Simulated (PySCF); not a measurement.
Gas-phase reaction: In(CH₃)₃ + 3 InCH₃ ⇌ 4 InH₃ + C₆H₆

Computed with PySCF and rigid-rotor harmonic-oscillator thermochemistry at 1 bar. † marks an energy on the PBE0/def2-TZVP geometry and frequencies; other levels use their own. MP2 and CCSD(T) freeze the core. All species are closed-shell singlets. In: scalar-relativistic def2 core potential, no spin-orbit coupling. InCH₃, InH₃: computed as isolated molecules; such fragments, hydroxides, amides, oligomers or adducts are transient or little studied in the gas. MP2 isn't extrapolated to the basis-set limit. CCSD(T) isn't extrapolated to the basis-set limit.

CCSD(T)/def2-SVP† gives ΔH°(298 K) = 262 kJ.

Problem. What do PBE/def2-SVP, ωB97M-V/def2-TZVP†, MP2/def2-SVP† give?

Solution. PBE/def2-SVP: 289 kJ; ωB97M-V/def2-TZVP†: 281 kJ; MP2/def2-SVP†: 246 kJ. For scale, ΔH°(298 K) is 262 kJ at this level, 281 kJ at ωB97M-V/def2-TZVP†, and runs from 236 to 367 kJ over the 15 levels computed.
